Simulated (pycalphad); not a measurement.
All values are pycalphad results on the COST 507 light-alloy database (1999) (1 atm), not direct measurements. The database dates from 1999; later assessments differ in places, in temperatures and in the compounds included. Amounts are mole fractions of atoms.

Q: Give the equilibrium state of Ni-0.94Cu (at.%) at 1452 °C.

A: 
```
T = 1725.00 K, P = 101325 Pa, N = 1 mol of atoms
G = -100989 J/mol, H = 54143 J/mol, S = 89.93 J/(mol K)  (SER reference)
chemical potentials (J/mol): Ni -100483, Cu -154258
phase             fraction      x(Ni)      x(Cu)
FCC_A1              0.6118     0.9915     0.0085
LIQUID              0.3882     0.9892     0.0108
```

FCC_A1 is fcc.
